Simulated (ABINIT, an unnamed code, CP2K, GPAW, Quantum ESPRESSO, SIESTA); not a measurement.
## Code comparison for Nb₃Au (P1, 4 atoms in the cell)

Self-consistent single point.

```
Nb3Au
1.0
    1.73914    -2.20603     0.00000
    1.73914     2.20603     0.00000
    0.00000     0.00000     9.35246
Nb Au
3 1
Direct
  0.47340   0.54183   0.74705
  0.51012   0.49404   0.24618
  0.99727   0.02092   0.51328
  0.01921   0.94321   0.99349
```

All programs got the same cell, k-point mesh and kind of occupations (in the unnamed code's words: kpoints.mp_grid.grid = 7 7 2; scf.occupations.method = gaussian; scf.occupations.width = 0.2 eV); potentials, basis and cutoffs are each program's usual ones.

```json
[
 {"code": "SIESTA", "model": "GGA PBEsol, numerical atomic orbitals DZP, PseudoDojo PBEsol standard norm-conserving potentials (rewritten from UPF to PSML)", "pressure (GPa)": "-7.12", "largest force (eV/Å)": "1.523", "k-points": "53", "cutoff": "grid 350 Ry"},
 {"code": "CP2K", "model": "PBEsol, GPW, DZVP-MOLOPT-SR-GTH basis, GTH-PBE potentials (GTH_POTENTIALS)", "pressure (GPa)": "-3.23", "largest force (eV/Å)": "1.405", "k-points": "50", "cutoff": "grid 500 Ry"},
 {"code": "unnamed code", "model": "PBEsol, PAW files made with PBE", "pressure (GPa)": "-5.53", "largest force (eV/Å)": "1.387", "k-points": "50", "cutoff": "default"},
 {"code": "Quantum ESPRESSO", "model": "PBEsol, GBRV 1.5 ultrasoft (PBESOL) pseudopotentials", "pressure (GPa)": "-5.85", "largest force (eV/Å)": "1.382", "k-points": "50", "cutoff": "40 Ry"},
 {"code": "GPAW", "model": "PBEsol, GPAW PAW datasets PBEsol (made by gpaw-setup)", "pressure (GPa)": "-5.55", "largest force (eV/Å)": "1.365", "k-points": "50", "cutoff": "600 eV"},
 {"code": "ABINIT", "model": "PBEsol, PAW (JTH v2.0 PBE PAW, files made for PBE)", "pressure (GPa)": "-5.47", "largest force (eV/Å)": "1.387", "k-points": "50", "cutoff": "26 Ha"}
]
```

Size of the force on each atom (eV/Å): Sizes of forces hide their directions.

```csv
code,Nb1,Nb2,Nb3,Au4
SIESTA,0.991,0.371,1.523,0.517
CP2K,0.758,0.498,1.405,0.505
unnamed code,0.895,0.339,1.387,0.471
Quantum ESPRESSO,0.893,0.337,1.382,0.470
GPAW,0.830,0.384,1.365,0.480
ABINIT,0.887,0.346,1.387,0.473
```

The spread over the programs that give each value: pressure within 3.89 GPa; largest force within 0.158 eV/Å.

The starting cell comes from a database of computed structures (which also holds hypothetical and non-ambient phases and stackings), without a prior relaxation at this level. Its atoms were displaced at random from the sites of space group no. 65. On the unnamed code's run: Spin-orbit coupling is off. Spin polarisation is off. In the base run, with a pressure of about -6 GPa the cell is away from its equilibrium volume at this level. In the base run, forces exceed 1 eV/Å. Without a gap this mesh is coarse (it stands for a supercell whose shortest vector is 19 Å).

Question: Why do the programs differ, and what cannot be compared?

Answer: Differences of this kind can come from the potentials, where these differ, and from what each basis and cutoff leave unconverged. The valence holds different numbers of electrons (SIESTA 58, CP2K 50, the unnamed code 58, Quantum ESPRESSO 50, GPAW 50, ABINIT 50). The zero of total energies and Fermi levels follows the potentials and each program's conventions, so they are not compared here. SIESTA and CP2K use small atom-centred bases, whose incompleteness enters pressures, forces and empty levels differently from a plane-wave cutoff. The unnamed code's pressure is given at a fixed set of plane waves, as the other plane-wave codes print theirs. The programs reduce the same mesh by symmetry to different extents, which changes the work and not the result. In the pressure, SIESTA (by 1.58) and CP2K (by 2.31) lie more than 1 GPa from the median of the plane-wave programs. In the force vectors, SIESTA (by 0.139) and CP2K (by 0.172) lie more than 0.08 eV/Å from the median of the plane-wave programs.

The shared mesh is coarse (it stands for a supercell whose shortest vector is 19 Å), so the values are not converged in it.

Left out of this page: Elk and FLEUR (stopped by limits of time or memory).

Keys are those of the unnamed code.
